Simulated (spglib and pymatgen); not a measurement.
## NaAlCdF6: a form to analyse

```cif
data_Al4Cd4F24Na4
_chemical_formula_sum 'Na4 Al4 Cd4 F24'
_space_group_name_H-M_alt 'Pnma'
_space_group_IT_number 62
_space_group_name_Hall '-P 2ac 2n'
_cell_length_a 12.69618
_cell_length_b 3.69909
_cell_length_c 10.11562
_cell_angle_alpha 90.000
_cell_angle_beta 90.000
_cell_angle_gamma 90.000
loop_
_space_group_symop_operation_xyz
  'x, y, z'
  '-x, -y, -z'
  '-x+1/2, -y, z+1/2'
  'x+1/2, y, -z+1/2'
  'x+1/2, -y+1/2, -z+1/2'
  '-x+1/2, y+1/2, z+1/2'
  '-x, y+1/2, -z'
  'x, -y+1/2, z'
loop_
_atom_site_label
_atom_site_type_symbol
_atom_site_symmetry_multiplicity
_atom_site_Wyckoff_symbol
_atom_site_fract_x
_atom_site_fract_y
_atom_site_fract_z
_atom_site_occupancy
Na1 Na 4 c 0.41480 0.25000 0.32570 1
Al1 Al 4 c 0.16430 0.75000 0.18000 1
Cd1 Cd 4 c 0.12030 0.25000 0.50010 1
F1 F 4 c 0.14360 0.75000 0.36030 1
F2 F 4 c 0.45760 0.25000 0.09810 1
F3 F 4 c 0.02690 0.75000 0.14490 1
F4 F 4 c 0.19920 0.75000 0.00470 1
F5 F 4 c 0.19280 0.25000 0.71340 1
F6 F 4 c 0.16620 0.25000 0.18640 1
```

Q: With the formal charges Na +1, Al +3, Cd +2, F -1, give the electrostatic site potentials and the Ewald energy per formula unit.

A: Ewald energy -111.07 eV per NaAlCdF6 (-10717 kJ/mol). Potentials: Na (4c) -12.31 V, Al (4c) -31.90 V, Cd (4c) -18.55 V, F (4c at 0.144, 0.750, 0.360) 13.54 V, F (4c at 0.458, 0.250, 0.098) 11.39 V, F (4c at 0.027, 0.750, 0.145) 11.72 V, F (4c at 0.199, 0.750, 0.005) 12.80 V, F (4c at 0.193, 0.250, 0.713) 12.44 V, F (4c at 0.166, 0.250, 0.186) 15.13 V (zero of potential: the cell average). This is the point-charge term alone, without repulsion, polarisation or covalency.

Coordinates from mp-555048 of the Materials Project (computed, not measured). Analysis: spglib and pymatgen, 0.01 Å.
